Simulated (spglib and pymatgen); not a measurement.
**ZrFe2: one structure**

Space group P6₃/mmc (No. 194); a = b = 5.0231 Å, c = 16.4264 Å, α = β = 90.00°, γ = 120.00°

```
atom  site  symmetry       x       y       z
----  ----  --------  ------  ------  ------
Zr      4e       3m.  0.0000  0.0000  0.0947
Zr      4f       3m.  0.6667  0.3333  0.1562
Fe      4f       3m.  0.3333  0.6667  0.1237
Fe      6g     .2/m.  0.5000  0.5000  0.5000
Fe      6h       mm2  0.1666  0.3331  0.2500
```

**Question.** List the strongest reflections for Fe Kα radiation (λ = 1.93735 Å).

**Answer.** Simulated powder pattern, Fe Kα, λ = 1.93735 Å (kinematic, ideal powder, no thermal factors, no anomalous dispersion; the 30 strongest lines at most, above 1 %, up to 2θ = 90°):

```csv
2θ (°),d (Å),I/Imax (%),hkl
37.86,2.986,1.6,(1 0 -1 4)
43.37,2.622,14,(1 0 -1 5)
45.37,2.512,45,(1 1 -2 0)
49.42,2.317,59,(1 0 -1 6)
52.89,2.175,3.1,(2 0 -2 0)
53.39,2.156,19,(2 0 -2 1)
53.76,2.143,100,(1 1 -2 4)
54.87,2.103,51,(2 0 -2 2)
55.94,2.065,17,(1 0 -1 7)
56.30,2.053,13,(0008)
57.27,2.021,12,(2 0 -2 3)
60.53,1.922,1.7,(2 0 -2 4)
62.89,1.857,1.6,(1 0 -1 8)
78.15,1.537,4.1,(1 0 -1 10)
82.42,1.470,4.9,(2 1 -3 5)
83.83,1.450,8.2,(3 0 -3 0)
86.60,1.412,3.8,(1 0 -1 11)
86.82,1.410,25,(2 1 -3 6)
87.71,1.398,3.2,(2 0 -2 9)
```

Structure: Materials Project mp-1190681, relaxed with DFT. Analysis: spglib and pymatgen, 0.01 Å.
